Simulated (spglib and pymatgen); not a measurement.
Space group Cmce (No. 64); a = 28.734 Å, b = c = 5.517 Å, α = β = γ = 90.00°

| atom | site | symmetry | x | y | z |
|---|---|---|---|---|---|
| Sr | 8d | 2.. | 0.2961 | 0.0000 | 0.0000 |
| Sr | 8d | 2.. | 0.4301 | 0.0000 | 0.0000 |
| Ru | 8d | 2.. | 0.1400 | 0.0000 | 0.0000 |
| Ru | 4a | 2/m.. | 0.0000 | 0.0000 | 0.0000 |
| O | 8f | m.. | 0.0000 | 0.2970 | 0.2031 |
| O | 16g | 1 | 0.3610 | 0.2159 | 0.2159 |
| O | 8d | 2.. | 0.2103 | 0.0000 | 0.0000 |
| O | 8d | 2.. | 0.0687 | 0.0000 | 0.0000 |

Primitive lattice vectors (Å):
```
14.3669  -2.7583   0.0000
14.3669   2.7583   0.0000
 0.0000   0.0000   5.5168
```

Problem. Compute the reciprocal basis b1, b2, b3 (a_i·b_j = 2π δ_ij).

Solution. rows in 1/Å:
```
 0.2187  -1.1390   0.0000
 0.2187   1.1390   0.0000
 0.0000   0.0000   1.1389
```

Zone volume 0.5673 Å⁻³.

Problem. How many irreducible k-points remain of a Γ-centred 4×4×4 mesh, with time reversal?

Solution. 21 of 64.

Coordinates from mp-680680 of the Materials Project (computed, not measured). Analysis: spglib and pymatgen, 0.01 Å.
